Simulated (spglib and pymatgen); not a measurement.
# NaMnAs in P4/nmm

```cif
data_As2Mn2Na2
_chemical_formula_sum 'Na2 Mn2 As2'
_space_group_name_H-M_alt 'P4/nmm :1'
_space_group_IT_number 129
_space_group_name_Hall 'P 4ab 2ab -1ab'
_cell_length_a 4.13278
_cell_length_b 4.13278
_cell_length_c 7.00211
_cell_angle_alpha 90.000
_cell_angle_beta 90.000
_cell_angle_gamma 90.000
loop_
_space_group_symop_operation_xyz
  'x, y, z'
  '-y+1/2, x+1/2, z'
  '-x, -y, z'
  'y+1/2, -x+1/2, z'
  'x+1/2, -y+1/2, -z'
  '-y, -x, -z'
  '-x+1/2, y+1/2, -z'
  'y, x, -z'
  '-x+1/2, -y+1/2, -z'
  'y, -x, -z'
  'x+1/2, y+1/2, -z'
  '-y, x, -z'
  '-x, y, z'
  'y+1/2, x+1/2, z'
  'x, -y, z'
  '-y+1/2, -x+1/2, z'
loop_
_atom_site_label
_atom_site_type_symbol
_atom_site_symmetry_multiplicity
_atom_site_Wyckoff_symbol
_atom_site_fract_x
_atom_site_fract_y
_atom_site_fract_z
_atom_site_occupancy
Na1 Na 2 c 0.00000 0.50000 0.35689 1
Mn1 Mn 2 a 0.00000 0.00000 0.00000 1
As1 As 2 c 0.50000 0.00000 0.20401 1
```

Question: Decompose the zone-centre vibrations into irreducible representations and say which are IR or Raman active.

Answer: Point group 4/mmm, 6 atoms in the primitive cell, 18 modes. Γ = 2A1g + B1g + 3Eg + 3A2u + 3Eu. Acoustic: A2u + Eu. IR active: 2A2u + 2Eu. Raman active: 2A1g + B1g + 3Eg. Silent: none. (Labels as in phonopy's character tables, standard setting.)

Structure: Materials Project mp-20612, relaxed with DFT. By spglib and pymatgen, symprec 0.01 Å.
